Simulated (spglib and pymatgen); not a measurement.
Space group P2₁2₁2 (No. 18); a = 5.460 Å, b = 11.135 Å, c = 3.203 Å, α = β = γ = 90.00°

| atom | site | symmetry | x | y | z |
|---|---|---|---|---|---|
| Ca | 4c | 1 | 0.0244 | 0.1373 | 0.5046 |
| Cu | 4c | 1 | 0.5150 | 0.1219 | 0.0071 |
| O | 4c | 1 | 0.2733 | 0.2543 | 0.0010 |
| O | 4c | 1 | 0.2435 | 0.0061 | 0.0156 |

**Question.** Do the factor-group analysis of the Γ-point phonons.

**Answer.** Point group 222, 16 atoms in the primitive cell, 48 modes. Γ = 12A + 12B1 + 12B2 + 12B3. Acoustic: B1 + B2 + B3. IR active: 11B1 + 11B2 + 11B3. Raman active: 12A + 11B1 + 11B2 + 11B3. Silent: none. (Labels as in phonopy's character tables, standard setting.)

Structure: Materials Project mp-554775, relaxed with DFT. Analysis: spglib and pymatgen, 0.01 Å.
